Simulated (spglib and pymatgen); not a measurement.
# MnRu$_{3}$ structure problem

Space group P6₃/mmc (No. 194); a = b = 5.389 Å, c = 4.305 Å, α = β = 90.00°, γ = 120.00°

```
atom  site  symmetry       x       y       z
----  ----  --------  ------  ------  ------
Mn      2d      -6m2  0.6667  0.3333  0.2500
Ru      6h       mm2  0.1675  0.3350  0.2500
```

Q: Which lines does a powder of this crystal give with neutron radiation (λ = 1.5401 Å)?

A: Simulated powder pattern, neutron, λ = 1.5401 Å (kinematic, ideal powder, no thermal factors, coherent scattering alone; the 30 strongest lines at most, above 1 %, up to 2θ = 90°):

```
2θ (°)  d (Å)  I/Imax (%)         hkl
------  -----  ----------  ----------
18.99   4.667          30  (1 0 -1 0)
28.17   3.164          89  (1 0 -1 1)
33.21   2.695          43  (1 1 -2 0)
38.54   2.334          21  (2 0 -2 0)
41.92   2.153          24      (0002)
44.09   2.052         100  (2 0 -2 1)
46.40   1.955          11  (1 0 -1 2)
51.77   1.764          11  (2 1 -3 0)
54.50   1.682          36  (1 1 -2 2)
56.30   1.632          50  (2 1 -3 1)
58.25   1.582          21  (2 0 -2 2)
59.34   1.556          16  (3 0 -3 0)
68.30   1.372          20  (1 0 -1 3)
68.72   1.364          14  (2 1 -3 2)
69.72   1.347          32  (2 2 -4 0)
73.01   1.294         5.6  (3 1 -4 0)
75.28   1.261          23  (3 0 -3 2)
76.81   1.240          34  (3 1 -4 1)
78.09   1.222          42  (2 0 -2 3)
82.60   1.167         6.6  (4 0 -4 0)
84.80   1.142          52  (2 2 -4 2)
86.28   1.126          38  (4 0 -4 1)
87.54   1.113          28  (2 1 -3 3)
87.92   1.109         9.2  (3 1 -4 2)
```

Structure: Materials Project mp-865045, relaxed with DFT. Worked out with spglib and pymatgen to 0.01 Å.
